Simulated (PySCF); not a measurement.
Gas-phase reaction: 6 SiH2F ⇌ 2 SiHF2 + i-Si4H10 + 2 F

Method: PySCF energies plus ideal-gas RRHO corrections (1 bar). † marks an energy on the PBE0/def2-TZVP geometry and frequencies; other levels use their own. CCSD(T) freezes the core. Open shells (unrestricted): SiH2F (multiplicity 2), SiHF2 (multiplicity 2), F (multiplicity 2); the rest are closed-shell singlets. Spin-orbit splitting is ignored; it lowers the true energy and changes the entropy of F. SiH2F, SiHF2: computed as isolated molecules; such fragments, hydroxides, amides, oligomers or adducts are transient or little studied in the gas. CCSD(T) isn't extrapolated to the basis-set limit.

M06-2X/def2-TZVP† gives ΔH°(298 K) = 251 kJ.

Problem. What do CCSD(T)/def2-SVP†, HF/def2-TZVP†, PBE/def2-SVP give?

Solution. CCSD(T)/def2-SVP†: 147 kJ; HF/def2-TZVP†: 176 kJ; PBE/def2-SVP: 215 kJ. For scale, ΔH°(298 K) is 251 kJ at this level, 197 kJ at ωB97M-V/def2-TZVP†, and runs from 111 to 301 kJ over the 17 levels computed.
